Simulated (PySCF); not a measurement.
Gas-phase reaction: Si2O2 + SiCl4 = 2 SiOCl2 + Si

Method: PySCF energies plus ideal-gas RRHO corrections (1 bar). † marks an energy on the PBE0/def2-TZVP geometry and frequencies; other levels use their own. MP2 freezes the core. 6-31G* has spherical d functions here. Open shells (unrestricted): Si (multiplicity 3, electronic degeneracy 9); the rest are closed-shell singlets. Spin-orbit splitting is ignored; it lowers the true energy and changes the entropy of Si. B3LYP is the form with VWN-RPA correlation. Si2O2, SiOCl2: computed as isolated molecules; such fragments, hydroxides, amides, oligomers or adducts are transient or little studied in the gas. MP2 isn't extrapolated to the basis-set limit; its ΔH°(298 K) is 566.2 kJ in def2-SVP and 593.2 kJ in def2-TZVPP. The harmonic model lacks anharmonicity and excited electronic states, which grow with temperature; levels with a mode under 35 cm⁻¹ are left out.

ΔH° and ΔS° at 298 K: B3LYP/6-31G* 579 kJ, 170 J/K; HF/6-31G* 547 kJ, 171 J/K; MP2/def2-TZVPP† 593 kJ, 169 J/K; PBE0/def2-QZVP† 599 kJ, 169 J/K.

Question: With the heat capacities included, give log10 K (1 bar) at 500, 1000, 1200, 1600, 2500 K from B3LYP/6-31G*, HF/6-31G*, MP2/def2-TZVPP†, PBE0/def2-QZVP†.

Answer: 
```
T (K)  B3LYP/6-31G*  HF/6-31G*  MP2/def2-TZVPP†  PBE0/def2-QZVP†
-----  ------------  ---------  ---------------  ---------------
500           -51.6      -48.2            -53.1            -53.7
1000          -21.4      -19.7            -22.2            -22.5
1200          -16.4      -14.9            -17.1            -17.3
1600          -10.2       -9.0            -10.6            -10.8
2500           -3.5       -2.7             -3.8             -3.9
```
